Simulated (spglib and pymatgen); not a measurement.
The cell below is in an arbitrary setting: basis, origin, orientation and order of atoms are not standard.

```cif
data_Cl10P8S8Ta2
_chemical_formula_sum 'Cl10 P8 S8 Ta2'
_space_group_name_H-M_alt 'P 1'
_space_group_IT_number 1
_cell_length_a 17.79700
_cell_length_b 9.63895
_cell_length_c 18.87727
_cell_angle_alpha 46.617
_cell_angle_beta 103.131
_cell_angle_gamma 60.111
loop_
_space_group_symop_operation_xyz
  'x, y, z'
loop_
_atom_site_label
_atom_site_type_symbol
_atom_site_fract_x
_atom_site_fract_y
_atom_site_fract_z
_atom_site_occupancy
Cl1 Cl 0.06291 0.82615 0.82280 1
Cl2 Cl 0.07081 0.61855 0.05580 1
Cl3 Cl 0.56471 0.94705 0.32340 1
Cl4 Cl 0.57511 0.73705 0.55850 1
Cl5 Cl 0.81111 0.18945 0.15000 1
Cl6 Cl 0.31291 0.31035 0.65060 1
Cl7 Cl 0.80071 0.39945 0.91490 1
Cl8 Cl 0.30501 0.51795 0.41760 1
Cl9 Cl 0.54571 0.22005 0.71010 1
Cl10 Cl 0.83011 0.91645 0.76330 1
P1 P 0.97821 0.64085 0.69730 1
P2 P 0.76101 0.66975 0.14530 1
P3 P 0.56981 0.26455 0.04330 1
P4 P 0.80641 0.64265 0.60390 1
P5 P 0.56941 0.49385 0.86950 1
P6 P 0.39761 0.49565 0.77610 1
P7 P 0.61481 0.46675 0.32810 1
P8 P 0.80601 0.87195 0.43010 1
S1 S 0.81411 0.53545 0.31490 1
S2 S 0.33391 0.93705 0.59760 1
S3 S 0.04191 0.19945 0.87580 1
S4 S 0.81411 0.84615 0.08530 1
S5 S 0.33651 0.61965 0.82990 1
S6 S 0.56171 0.29035 0.38810 1
S7 S 0.56171 0.60105 0.15850 1
S8 S 0.03931 0.51685 0.64350 1
Ta1 Ta 0.55631 0.90025 0.77320 1
Ta2 Ta 0.81951 0.23625 0.70020 1
```

**Question.** Find the space group, the conventional cell and the occupied Wyckoff positions.

**Answer.** Triclinic, point group -1, Pearson symbol aP28; the primitive cell holds 28 atoms. Sites, in one of the equivalent choices of origin:

Space group P-1 (No. 2); a = 7.087 Å, b = 9.639 Å, c = 14.117 Å, α = 76.37°, β = 86.89°, γ = 68.85°

```tsv
atom	site	symmetry	x	y	z
Ta	2i	1	0.1316	0.2631	0.8319
P	2i	1	0.1181	0.6152	0.5753
P	2i	1	0.1185	0.5601	0.7487
P	2i	1	0.0731	0.0832	0.3355
P	2i	1	0.7097	0.1765	0.3297
S	2i	1	0.1262	0.1716	0.4520
S	2i	1	0.1262	0.2527	0.2224
S	2i	1	0.6460	0.3757	0.2149
S	2i	1	0.6486	0.2932	0.4446
Cl	2i	1	0.1128	0.6222	0.0654
Cl	2i	1	0.1422	0.0170	0.8844
Cl	2i	1	0.6171	0.7477	0.0638
Cl	2i	1	0.3750	0.2190	0.7111
Cl	2i	1	0.1232	0.6577	0.2901
```

Structure: Materials Project mp-555967, relaxed with DFT. Analysis: spglib and pymatgen, 0.01 Å.
